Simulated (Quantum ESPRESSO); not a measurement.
```xyz
10
Lattice="0.0000 4.7263 4.7263 4.7263 0.0000 4.7263 4.7263 4.7263 0.0000" Properties=species:S:1:pos:R:3 pbc="T T T"
K      4.7263     4.7263     4.7263
Cs     2.3632     2.3632     2.3632
Cs     7.0895     7.0895     7.0895
In     0.0000     0.0000     0.0000
F      7.3355     4.7263     4.7263
F      2.1172     4.7263     4.7263
F      4.7263     7.3355     4.7263
F      4.7263     2.1172     4.7263
F      4.7263     4.7263     7.3355
F      4.7263     4.7263     2.1172
```
The cell comes from the Materials Project (a computed structure). It is Cs2KInF6 in Fm-3m; whether this form has been observed was not checked. Stability against distortions was not tested.

A lattice sum over point charges, one formal value an element (Cs +1, K +1, In +3, F -1), with no Sternheimer factor, costs far less than a self-consistent run. Taken along the main axis of each site's self-consistent tensor, it gives:

```json
[
 {"site": "F (atoms 5, 6, 7, 8, 9, 10)", "V along that axis, point charges (a.u.)": "0.080"}
]
```

**Question.** How do the values of a PBE PAW density (pw.x of a modified build of Quantum ESPRESSO, JTH datasets) with the all-electron reconstruction of Petrilli and co-workers compare?

**Answer.** 
```json
[
 {"site": "F", "Vzz, PAW (a.u.)": "0.789", "PAW over point charges": "9.9"}
]
```
  Cores are frozen. Against all-electron runs on small test molecules, this scheme's |Vzz| missed by −6 to +4 % (−29 % in KF) on F.
